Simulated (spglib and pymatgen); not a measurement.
Space group P2₁/c (No. 14); a = 6.0543 Å, b = 7.8373 Å, c = 14.2239 Å, α = γ = 90.00°, β = 93.54°

```tsv
atom	site	symmetry	x	y	z
Ti	2a	-1	0.0000	0.0000	0.0000
Al	4e	1	0.6217	0.2506	0.0891
Cl	4e	1	0.7075	0.4723	0.1662
Cl	4e	1	0.2533	0.7534	0.0523
Cl	4e	1	0.7759	0.0173	0.1466
Cl	4e	1	0.2595	0.2258	0.0799
```

### Question
How many optical modes are there at Γ, of which symmetry, and which show in IR and Raman spectra?

### Answer
Point group 2/m, 22 atoms in the primitive cell, 66 modes. Γ = 15Ag + 15Bg + 18Au + 18Bu. Acoustic: Au + 2Bu. IR active: 17Au + 16Bu. Raman active: 15Ag + 15Bg. Silent: none. (Labels as in phonopy's character tables, standard setting.)

The structure is the DFT-relaxed one (GGA, GGA+U or r2SCAN) of Materials Project entry mp-570951. (spglib and pymatgen; tolerance 0.01 Å.)
